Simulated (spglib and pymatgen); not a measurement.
## YbSi structure problem

```
CELL_PARAMETERS angstrom
      2.27035    -5.30912     0.00000
      2.27035     5.30912     0.00000
      0.00000     0.00000     3.88198
ATOMIC_POSITIONS crystal
  Yb 0.13826 0.86174 0.25000
  Yb 0.86174 0.13826 0.75000
  Si 0.43065 0.56935 0.25000
  Si 0.56935 0.43065 0.75000
```

Task: Give the reciprocal lattice vectors (with 2π) and the volume of the Brillouin zone.

Result: rows in 1/Å:
```
 1.3837  -0.5917   0.0000
 1.3837   0.5917   0.0000
 0.0000   0.0000   1.6186
```

Zone volume 2.651 Å⁻³.

Task: How many irreducible k-points remain of a Γ-centred 6×6×6 mesh, with time reversal?

Result: 52 of 216.

The structure is the DFT-relaxed one (GGA, GGA+U or r2SCAN) of Materials Project entry mp-10651. Worked out with spglib and pymatgen to 0.01 Å.
